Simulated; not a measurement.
DFT, PBE, plane waves, the program's default PAW files: CsMnFeF6 (from the phase in space group 74, mp-1228982) (F12Mn2Fe2Cs2), 18 atoms, spin-polarised from a ferromagnetic start (5 μB on Mn, 4 μB on Fe). Basis and mesh were picked for this test and aren't claimed converged.

| Item | Value |
|---|---|
| cell | 7.63, 7.63, 7.63 Å; 120.2, 120, 89.8° |
| task | single point |
| k mesh | 4×4×4 |
| hamiltonian.xc | pbe |
| kind of files | paw |
| scf.occupations.method | fermi_dirac |
| scf.occupations.width | 0.05 eV |
| output.forces | true |
| magnetization.spin_polarized | true |
| binding of workers (--pin) | off |
| k-point pools (--kpoint-pools) | 1 |
| memory maximum (--max-ram) | 8GiB |
| accuracy | medium (default) |
| basis.precision | auto (default) |
| basis.xc_grid | 2 (default) |
| scf.eigensolver.kind | auto (default) |
| scf.convergence.dr2_threshold | 1e-07 (default) |
| scf.lower_state_search | light (default) |
| k-points after symmetry (for each spin) | 18 |
| bands at the start | 110 |
| electrons | 164 |
| plane waves at Γ | 6159 |
| cutoff (eV) | 420 |
| FFT grid | 54×54×54 |
| symmetry operations | 8 |

One run each.

All on 4 threads. Base settings, kept where nothing else is said: scf.mixing.algorithm = auto (default), scf.mixing.preconditioner = auto (default) (scf.mixing.beta not set). The settings tried:
- scf.mixing.preconditioner = ldos
- scf.mixing.algorithm = msr1
- scf.mixing.preconditioner = none
- the base settings
- scf.mixing.algorithm = broyden
- scf.mixing.algorithm = anderson
- scf.mixing.algorithm = broyden, scf.mixing.beta = 0.1
- scf.mixing.preconditioner = kerker_dos
- scf.mixing.algorithm = broyden, scf.mixing.beta = 0.3
- scf.mixing.preconditioner = resta
- scf.mixing.algorithm = broyden, scf.mixing.beta = 0.7
- scf.mixing.preconditioner = kerker
- scf.mixing.preconditioner = local_kerker
- scf.mixing.algorithm = broyden, scf.mixing.preconditioner = none
- scf.mixing.algorithm = broyden, scf.mixing.preconditioner = kerker

**Question.** Predict which of these converge in the fewest SCF iterations (all cycles of the run, searches included).

**Answer.** Fewest SCF iterations (all cycles of the run, searches included), with those close behind: scf.mixing.preconditioner = ldos (22); scf.mixing.preconditioner = local_kerker (25). Most among those that reach the base run's result: scf.mixing.algorithm = broyden, scf.mixing.beta = 0.1 (64). All converged.

```json
[
 {"setting": "scf.mixing.preconditioner = ldos", "SCF iterations (all cycles of the run, searches included)": "22", "applications of H to a band": "176748", "end": "converged"},
 {"setting": "scf.mixing.preconditioner = local_kerker", "SCF iterations (all cycles of the run, searches included)": "25", "applications of H to a band": "201965", "end": "converged"},
 {"setting": "scf.mixing.preconditioner = none", "SCF iterations (all cycles of the run, searches included)": "27", "applications of H to a band": "217103", "end": "converged"},
 {"setting": "scf.mixing.preconditioner = resta", "SCF iterations (all cycles of the run, searches included)": "27", "applications of H to a band": "217103", "end": "converged"},
 {"setting": "scf.mixing.algorithm = broyden, scf.mixing.preconditioner = none", "SCF iterations (all cycles of the run, searches included)": "28", "applications of H to a band": "229484", "end": "converged"},
 {"setting": "scf.mixing.preconditioner = kerker_dos", "SCF iterations (all cycles of the run, searches included)": "29", "applications of H to a band": "223702", "end": "converged"},
 {"setting": "the base settings", "SCF iterations (all cycles of the run, searches included)": "32", "applications of H to a band": "235250", "end": "converged"},
 {"setting": "scf.mixing.algorithm = msr1", "SCF iterations (all cycles of the run, searches included)": "32", "applications of H to a band": "235250", "end": "converged"},
 {"setting": "scf.mixing.preconditioner = kerker", "SCF iterations (all cycles of the run, searches included)": "32", "applications of H to a band": "235250", "end": "converged"},
 {"setting": "scf.mixing.algorithm = broyden, scf.mixing.beta = 0.7", "SCF iterations (all cycles of the run, searches included)": "33", "applications of H to a band": "243912", "end": "converged"},
 {"setting": "scf.mixing.algorithm = broyden", "SCF iterations (all cycles of the run, searches included)": "42", "applications of H to a band": "286660", "end": "converged"},
 {"setting": "scf.mixing.algorithm = broyden, scf.mixing.preconditioner = kerker", "SCF iterations (all cycles of the run, searches included)": "42", "applications of H to a band": "286660", "end": "converged"},
 {"setting": "scf.mixing.algorithm = broyden, scf.mixing.beta = 0.3", "SCF iterations (all cycles of the run, searches included)": "42", "applications of H to a band": "286660", "end": "converged"},
 {"setting": "scf.mixing.algorithm = anderson", "SCF iterations (all cycles of the run, searches included)": "45", "applications of H to a band": "305631", "end": "converged"},
 {"setting": "scf.mixing.algorithm = broyden, scf.mixing.beta = 0.1", "SCF iterations (all cycles of the run, searches included)": "64", "applications of H to a band": "513498", "end": "converged"}
]
```

11 planned settings were not run, for want of time.

Keys are those of the program.
